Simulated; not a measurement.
# N on Cu(111): change of the work function

Wanted: Δφ(θ) for N/Cu(111), starting from the fcc site.

Program: an electronic-structure code. Level of theory: plane-wave DFT, PBE, built-in PAW (set soft_1); PAW set soft_1. Results are calculated unless marked as measured.

### 1. The starting structure

The cell holds 4 atoms: 4 Cu. Its edges and angles: a = 2.553 Å, b = 2.553 Å, c = 24.253 Å, α = 90.0°, β = 90.0°, γ = 60.0°. Vacuum lies along c.

### 2. The clean slab

The bare slab comes first, as the zero from which every change is counted. The two lowest layers are held at bulk places and the upper ones relax. The dipole correction removes the false field that a one-sided slab makes across the periodic vacuum, so each face gets a flat vacuum level of its own.

Contents of input.yaml:

```yaml
crystal:
  lattice:
    - [2.5526554801, 0.0, 0.0]
    - [1.27632774, 2.2106644929, 0.0]
    - [0.0, 0.0, 24.2527034153]
  atoms:
    - { symbol: Cu, position: [0.0, 0.0, 0.3710926508] }
    - { symbol: Cu, position: [0.3333333333, 0.3333333333, 0.4570308836] }
    - { symbol: Cu, position: [0.6666666667, 0.6666666667, 0.5429691164] }
    - { symbol: Cu, position: [0.0, 0.0, 0.6289073492] }
kpoints:
  mp_grid: { grid: [12, 12, 1] }
hamiltonian:
  xc: pbe
  pseudopotentials: { kind: paw, paw: { folder: soft_1 } }
scf:
  occupations: { method: fermi_dirac, width: 0.1 }
  convergence: { dr2_threshold: 1.0e-08 }
efield:
  axis: 3
  dipole_correction: true
  ramp_position: 0.97
  ramp_width: 0.06
relax:
  f_tol: 0.02
  max_steps: 60
  constraints: [{ sites: [0, 1] }]
output:
  write_potential: true
  write_density: true
  volumetric_format: npy
```

The run is started by

```bash
$ dft run input.yaml --threads 4 --pin off --max-ram 16384MiB --backend cpu --events-out ev --progress --plain --runs-dir out
```

Numbers of over 12 decimals in the logs are rounded to 6 here.

Output:

```text
Engine: dft, aarch64-unknown-linux-gnu
Pseudopotentials: kind: paw
Pseudopotential: Cu, paw, valence charge 19, recommended cutoff 420 eV (normal), soft_1/Cu.paw
Functional definition: PBE
  parameter kappa = 0.804
  parameter beta = 0.066725
  exchange = pbe_x(kappa = kappa, mu = beta*pi^2/3)
  correlation = pbe_c(beta = beta)
Crystal: 4 atoms, lattice volume = 136.860 Å³
Basis set: ecut = 420 eV, 2739 PW (Γ), exchange–correlation on 36×36×360 points (8 copies of the dense FFT grid, shifted against one another)
Bands: 46, of which v1, the nominal top of the filled ones, is band 38 counted from 1 (37 counted from 0)
Symmetry: 6 space group operations
k-points: 19 of 144 (time reversal used)
Non-local potential: Cu, projectors of the file, l = 0: 3, l = 1: 2, l = 2: 3, l = 3: 1
PAW form: soft (Blöchl's): semilocal exchange-correlation on the pseudo side does not see the compensation charge
PAW one-centre angular grid: Cu, 590 points (default); XC on 64 Gauss nodes
Initial density: superposition of atomic densities (neutral atoms: chi_scale 0, normalization atom)
Initial wavefunctions: pseudopotential atomic-orbital guess
Functional: x = pbe(κ = 0.804, μ = 0.219515), c = pbe(β = 0.066725)
SCF iter   1: F=—  HF=-26503.122135 eV  |F-HF|=—  |Δ(HF+E_count)|=         —  Δρ=1.49e-1  dr2=1.85e1  ethr=3.10e-3  p=0.000 e·Å  D=7.52e-14 V/Å  ΔV_dip=-0.00 eV  dr2_dipole=1.31e-7  V_vac-E_F(+/−)=4.32/4.32 eV  ⟨swp⟩=8.7  Hψ=3911  notcnv=0  defer=8
efield: sawtooth ramp at fractional position 0.9700 (set: `efield.ramp_position`, or a place that a band, a saddle search or an elastic batch's reference lends), width 0.0600; the density the first Hamiltonian is built on has a dipole p = 0.000 e·Å; the dipole correction subtracts the counter field D = 7.52e-14 V/Å, which shifts the + side's vacuum level by -0.00 eV against the − side's; the planar-averaged density in the ramp window peaks in size at 6.2e-5 e/Å³
preconditioner: auto → LDOS  [metal: Δε(μ)=0.092 eV  Ē_g=7.653 eV  σ=0.100 eV  W_gap=0.23  n_scr=18 (ndim 8)  ℏωp=21.1 eV  f_vac=0.613  D(μ)=1.73/eV (n_scr^D=10)  β→1.0]
SCF iter   2: F=—  HF=-26521.524225 eV  |F-HF|=—  |Δ(HF+E_count)|=    1.84e1  Δρ=2.96e-1  dr2=6.37e1  ethr=3.10e-3  p=-0.000 e·Å  D=-4.11e-5 V/Å  ΔV_dip=0.00 eV  dr2_dipole=3.53e-7  V_vac-E_F(+/−)=3.33/3.33 eV  ⟨swp⟩=4.0  Hψ=2932  notcnv=0  defer=27  recentre
SCF iter   3: F=—  HF=-26500.114215 eV  |F-HF|=—  |Δ(HF+E_count)|=    2.14e1  Δρ=4.31e-2  dr2=1.65e0  ethr=3.10e-3  p=-0.000 e·Å  D=-7.94e-6 V/Å  ΔV_dip=0.00 eV  dr2_dipole=1.95e-7  V_vac-E_F(+/−)=4.66/4.66 eV  ⟨swp⟩=4.0  Hψ=2434  notcnv=0  defer=29
SCF iter   4: F=—  HF=-26499.855258 eV  |F-HF|=—  |Δ(HF+E_count)|=   2.59e-1  Δρ=1.57e-2  dr2=1.82e-1  ethr=2.17e-3  p=-0.000 e·Å  D=-1.08e-5 V/Å  ΔV_dip=0.00 eV  dr2_dipole=5.14e-8  V_vac-E_F(+/−)=4.67/4.67 eV  ⟨swp⟩=2.1  Hψ=1542  notcnv=0  defer=28
SCF iter   5: F=—  HF=-26499.820979 eV  |F-HF|=—  |Δ(HF+E_count)|=   3.43e-2  Δρ=4.38e-3  dr2=1.22e-2  ethr=2.39e-4  p=-0.000 e·Å  D=-2.31e-6 V/Å  ΔV_dip=0.00 eV  dr2_dipole=1.16e-8  V_vac-E_F(+/−)=4.78/4.78 eV  ⟨swp⟩=2.0  Hψ=1495  notcnv=0  defer=28
SCF iter   6: F=—  HF=-26499.822692 eV  |F-HF|=—  |Δ(HF+E_count)|=   1.71e-3  Δρ=1.12e-3  dr2=6.48e-4  ethr=1.61e-5  p=-0.000 e·Å  D=-9.65e-7 V/Å  ΔV_dip=0.00 eV  dr2_dipole=1.48e-9  V_vac-E_F(+/−)=4.78/4.78 eV  ⟨swp⟩=2.0  Hψ=1326  notcnv=0  defer=28
SCF iter   7: F=—  HF=-26499.824184 eV  |F-HF|=—  |Δ(HF+E_count)|=   1.49e-3  Δρ=1.77e-4  dr2=2.89e-5  ethr=8.53e-7  p=0.000 e·Å  D=1.00e-6 V/Å  ΔV_dip=-0.00 eV  dr2_dipole=2.03e-10  V_vac-E_F(+/−)=4.79/4.79 eV  ⟨swp⟩=2.4  Hψ=1412  notcnv=0  defer=28
SCF iter   8: F=—  HF=-26499.824195 eV  |F-HF|=—  |Δ(HF+E_count)|=   1.10e-5  Δρ=9.45e-5  dr2=1.65e-5  ethr=3.80e-8  p=-0.000 e·Å  D=-3.60e-6 V/Å  ΔV_dip=0.00 eV  dr2_dipole=5.30e-10  V_vac-E_F(+/−)=4.79/4.79 eV  ⟨swp⟩=2.7  Hψ=1769  notcnv=0  defer=28
SCF iter   9: F=—  HF=-26499.824192 eV  |F-HF|=—  |Δ(HF+E_count)|=   3.43e-6  Δρ=4.75e-5  dr2=4.34e-6  ethr=2.17e-8  p=0.000 e·Å  D=3.13e-6 V/Å  ΔV_dip=-0.00 eV  dr2_dipole=1.37e-10  V_vac-E_F(+/−)=4.79/4.79 eV  ⟨swp⟩=1.1  Hψ=847  notcnv=0  defer=28
SCF iter  10: F=—  HF=-26499.824185 eV  |F-HF|=—  |Δ(HF+E_count)|=   7.11e-6  Δρ=1.24e-5  dr2=1.84e-7  ethr=5.71e-9  p=-0.000 e·Å  D=-2.59e-6 V/Å  ΔV_dip=0.00 eV  dr2_dipole=2.81e-10  V_vac-E_F(+/−)=4.79/4.79 eV  ⟨swp⟩=2.2  Hψ=1151  notcnv=0  defer=28
SCF iter  11: F=—  HF=-26499.824185 eV  |F-HF|=—  |Δ(HF+E_count)|=   5.75e-8  Δρ=6.89e-6  dr2=4.14e-8  ethr=2.42e-10  p=0.000 e·Å  D=3.45e-7 V/Å  ΔV_dip=-0.00 eV  dr2_dipole=3.75e-11  V_vac-E_F(+/−)=4.79/4.79 eV  ⟨swp⟩=2.2  Hψ=1320  notcnv=0  defer=28
SCF iter  12: F=-26499.824185 eV  HF=-26499.824185 eV  |F-HF|=2.84e-8  |Δ(HF+E_count)|=   5.71e-8  Δρ=2.08e-6  dr2=5.14e-9  ethr=1.32e-11  p=0.000 e·Å  D=5.09e-7 V/Å  ΔV_dip=-0.00 eV  dr2_dipole=1.68e-12  V_vac-E_F(+/−)=4.79/4.79 eV  ⟨swp⟩=9.6  Hψ=5636  notcnv=0
SCF 1 converged in 12 iterations: F = -26499.824185 eV  dr2 = 5.14e-9
  greatest PAW one-centre occupation: 1.000 electrons in one spin orbital (limit 2), on the Cu atom at site 3 (counted from 0), in its partial waves of l = 0
relax step   1: F+E_penalty+E_count = -26499.82418497 eV  Δ(F+E_penalty+E_count) = +0.000e0 eV  max|allowed force component| = 1.676e-2 eV/Å  Δτ_max = 0.0000 Å  (12 SCF iters, accepted)
NSCF: frozen V_eff on 19 k-points
the band table was solved once a step of the walk had ended and its energy, with any forces and stress, was formed, with the checks that follow a solve (4638 applications of the Hamiltonian). They found nothing against the state; the energy, forces and stress were not computed again (output.eigenvalues in the input reference)
WARN: The output density's exchange-correlation potential varies sharply where the density is thin. Do not read a vacuum level from v_tot or v_xc, or from such a field of the output density. On a cell that repeats whose density bears no net charge and no dipole along the vacuum's axis use v_es (v_loc + v_h of the components); under efield.dipole_correction with no amplitude use v_es + v_field, which holds any externa [...]
SCF converged after 12 iterations
Free energy (F): -26499.824185 eV
Harris-Foulkes:  -26499.824185 eV  (|F-HF|=2.84e-8)
Internal energy: -26499.785784 eV  (E = F + TS)
E sigma→0 (E₀):  -26499.804985 eV
Entropy (-TS):   -0.038401 eV (-9.600 meV/atom)
Fermi energy:    2.557641 eV
Dipole field:    D = 0.000003 V/Å  (p = 0.000002 e·Å, saw-weighted, corrected)
Work function:   Φ+ = 4.7857 eV   Φ− = 4.7858 eV
Levels:          The Fermi level and band energies are counted from a zero that moves with the ramp; work functions are not
--- Per-component energies (eV) ---
  E_band       = -2505.937009
  E_kinetic    = 1045.438387
  E_local      = -183466.085934  (includes V_loc(G=0)·N_el)
  E_nonlocal   = 3565.825320
  E_hartree    = 89838.752335
  E_xc         = -273.619854
  E_vxc        = -353.094544  (∫ρ·V_xc dr)
  E_paw        = -7265.250818  (= ΣΔE_a)
  E_vpaw       = -2975.516179  (= ΣTr[D̂ρ^β])
  E_aug_tail   = 0.003794  (compensation charges beyond the density's cutoff)
  E_efield     = 0.000000  (sawtooth field / dipole correction)
  E_vefield    = 0.000000  (∫n·V_field dr)
  E_ewald      = 70055.150985
  E_smearing   = -0.038401  (= −TS)
  E_closure    = 0.000000  (closes the sum)
  Σ components = -26499.824185   (vs F -26499.824185, Δ=0.00e0)
--- Forces (eV/Å), atoms counted from 1 ---
  atom   1  Cu     0.00000000     0.00000000     0.01674571
  atom   2  Cu     0.00000000     0.00000000     0.00833560
  atom   3  Cu     0.00000000     0.00000000    -0.00833707
  atom   4  Cu    -0.00000000    -0.00000000    -0.01675538
  max |Σ_I F_I| component: 1.11e-5 eV/Å
--- Band table (eV; the first three rows and the last of 19) ---
  k-point 0: bands = [... 34 lower, 0.5589, 0.8457, 0.8457, 0.9850, 0.9850, 1.3346, 2.3064, 6.7860, ... 4 higher]
  k-point 1: bands = [... 34 lower, 0.5642, 0.6294, 0.8160, 0.8431, 0.9881, 1.7667, 2.8566, 6.9647, ... 4 higher]
  k-point 2: bands = [... 34 lower, 0.4999, 0.5672, 0.8354, 0.9956, 1.0679, 2.4965, 3.9830, 7.5000, ... 4 higher]
  k-point 18: bands = [... 34 lower, 0.9015, 0.9078, 5.9815, 6.2293, 6.2293, 7.0066, 7.0066, 7.7558, ... 4 higher]
--- Relaxed structure (1 steps of the walk, 1 accepted, 0 SCFs on fresh bases) ---
  F+E_penalty+E_count = -26499.82418497 eV   max|allowed force component| = 1.676e-2 eV/Å
  atoms:
    - { symbol: Cu, position: [0.0, 0.0, 0.3710926508] }
    - { symbol: Cu, position: [0.333333, 0.333333, 0.4570308836] }
    - { symbol: Cu, position: [0.666667, 0.666667, 0.5429691164] }
    - { symbol: Cu, position: [0.0, 0.0, 0.6289073492] }
```

Wall time 6.2 s (4 threads of Arm Neoverse V1, shared host); peak memory 0.46 GiB; 22 s of CPU time.

Hardly anything moved in the relaxation; the energy changed by under 0.2 meV an atom.

Numbers from this step:

```yaml
energy_at_zero_smearing: -26499.8050 eV
work_function_upper_face: 4.786 eV
dipole_along_the_normal: 1.98e-6 e·Å
```

Running mean over 2.084 Å of the planar mean; the ramp of the sawtooth is left out. Electron's electrostatic potential energy less the Fermi level against z:

z (Å), electron's electrostatic potential energy less the Fermi level (eV) and a bar from the least value:
```
        3       4.79 ##############################
        4       4.79 ##############################
        5       4.78 ##############################
        6       4.73 ##############################
        7       4.11 #############################
        8      -3.26 #############
        9      -9.47 #
       10      -9.71 
       11      -9.76 
       12      -9.74 
       13      -9.75 
       14      -9.72 
       15      -9.62 
       16      -6.02 ########
       17       3.40 ###########################
       18       4.68 ##############################
       19       4.78 ##############################
       20       4.79 ##############################
       21       4.79 ##############################
```

The work function of the upper face is 4.79 eV.

(Continued in part 2 of 4.)

[Logs are printed without paths, hosts, clocks, repeated set-up lines and the standing remarks that a program may print on its own settings, such as how far it seeks lower states.]

[Hosts, paths, dates, database ids (printed as entryN), source tags and the programs' standing remarks are cut or masked in the printed files.]

[Maps of the electrostatic potential energy from the program leave out the sawtooth potential of an applied field or a dipole correction, so their vacuum need not be flat; planar profiles and work functions include it.]
